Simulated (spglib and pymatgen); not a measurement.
```
CELL_PARAMETERS angstrom
      7.64564     0.00000     0.00000
      0.00000     4.40883     0.00000
      0.00000     0.00000     7.17565
ATOMIC_POSITIONS crystal
  Ce 0.00911 0.25000 0.76801
  Ce 0.99089 0.75000 0.23199
  Ce 0.49089 0.75000 0.26801
  Ce 0.50911 0.25000 0.73199
  As 0.22090 0.25000 0.40628
  As 0.77910 0.75000 0.59372
  As 0.27910 0.75000 0.90628
  As 0.72090 0.25000 0.09372
  Rh 0.74572 0.25000 0.43997
  Rh 0.25428 0.75000 0.56003
  Rh 0.75428 0.75000 0.93997
  Rh 0.24572 0.25000 0.06003
```

**Question.** Convert this structure to an XYZ file.

**Answer.** 
```xyz
12
Lattice="7.6456 0.0000 0.0000 0.0000 4.4088 0.0000 0.0000 0.0000 7.1757" Properties=species:S:1:pos:R:3 pbc="T T T"
Ce     0.0697     1.1022     5.5110
Ce     7.5760     3.3066     1.6647
Ce     3.7532     3.3066     1.9231
Ce     3.8925     1.1022     5.2525
As     1.6889     1.1022     2.9153
As     5.9567     3.3066     4.2603
As     2.1339     3.3066     6.5031
As     5.5117     1.1022     0.6725
Rh     5.7015     1.1022     3.1571
Rh     1.9441     3.3066     4.0186
Rh     5.7670     3.3066     6.7449
Rh     1.8787     1.1022     0.4308
```

The structure is the DFT-relaxed one (GGA, GGA+U or r2SCAN) of Materials Project entry mp-10478. (spglib and pymatgen; tolerance 0.01 Å.)
